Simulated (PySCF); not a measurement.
Gas-phase reaction: Li2O + Cl2 ⇌ 2 LiCl + O

Computed with PySCF and rigid-rotor harmonic-oscillator thermochemistry at 1 bar. 'Table' is the NASA 1993 thermochemical table (part measured, part estimated). † marks an energy on the PBE0/def2-TZVP geometry and frequencies; other levels use their own. MP2 and CCSD(T) freeze the core. 6-31G* has spherical d functions here. Open shells (unrestricted): O (multiplicity 3); the rest are closed-shell singlets. Spin-orbit splitting is ignored; it lowers the true energy and changes the entropy of O. B3LYP is the form with VWN-RPA correlation. For Li the outer core is correlated in a valence basis, which is rough. MP2 isn't extrapolated to the basis-set limit. CCSD(T) isn't extrapolated to the basis-set limit. The table's entry may be an old estimate for Li2O (not checked at source). Warning, large T1 diagnostic: Li2O (CCSD(T)/def2-SVP†, CCSD(T)/def2-TZVPP†).

```csv
level,"ΔH°(298 K), kJ"
table,24.7
B3LYP/6-31G*,___
BLYP/def2-TZVP†,76.5
CCSD(T)/def2-SVP†,-21.3
CCSD(T)/def2-TZVPP†,___
M06-2X/def2-TZVP†,___
MP2/def2-TZVPP†,36.6
PBE/def2-TZVP†,87.1
ωB97X-V/def2-TZVP†,___
```

Task: What belongs in the gaps?

Result: 
- B3LYP/6-31G*, ΔH°(298 K), kJ: 8.6
- CCSD(T)/def2-TZVPP†, ΔH°(298 K), kJ: -3.7
- M06-2X/def2-TZVP†, ΔH°(298 K), kJ: 20.1
- ωB97X-V/def2-TZVP†, ΔH°(298 K), kJ: 14.0
